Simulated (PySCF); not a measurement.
Gas-phase reaction: H₂BNH₂ + 2 N + 2 BH = 3 HBNH

Computed with PySCF and rigid-rotor harmonic-oscillator thermochemistry at 1 bar. † marks an energy on the PBE0/def2-TZVP geometry and frequencies; other levels use their own. MP2 and CCSD(T) freeze the core. 6-31G* has spherical d functions here. Open shells (unrestricted): N (multiplicity 4); the rest are closed-shell singlets. B3LYP is the form with VWN-RPA correlation. H₂BNH₂, HBNH: computed as isolated molecules; such fragments, hydroxides, amides, oligomers or adducts are transient or little studied in the gas. MP2 isn't extrapolated to the basis-set limit. CCSD(T) isn't extrapolated to the basis-set limit.

| level | ΔH°(298 K), kJ |
|---|---|
| B3LYP/6-31G* | (withheld) |
| B3LYP/def2-TZVP† | -1643 |
| CCSD(T)/def2-SVP† | (withheld) |
| CCSD(T)/def2-TZVPP† | (withheld) |
| MP2/def2-SVP† | -1613 |
| PBE/def2-SVP | (withheld) |
| PBE0/def2-QZVP† | -1645 |
| PBE0/def2-SVP† | -1660 |
| PBE0/def2-TZVP | -1638 |
| LDA/def2-TZVP† | -1947 |
| ωB97X-V/def2-TZVP† | -1612 |

Task: Some entries are withheld; supply them.

Result: 
- B3LYP/6-31G*, ΔH°(298 K), kJ: -1594
- CCSD(T)/def2-SVP†, ΔH°(298 K), kJ: -1489
- CCSD(T)/def2-TZVPP†, ΔH°(298 K), kJ: -1514
- PBE/def2-SVP, ΔH°(298 K), kJ: -1761
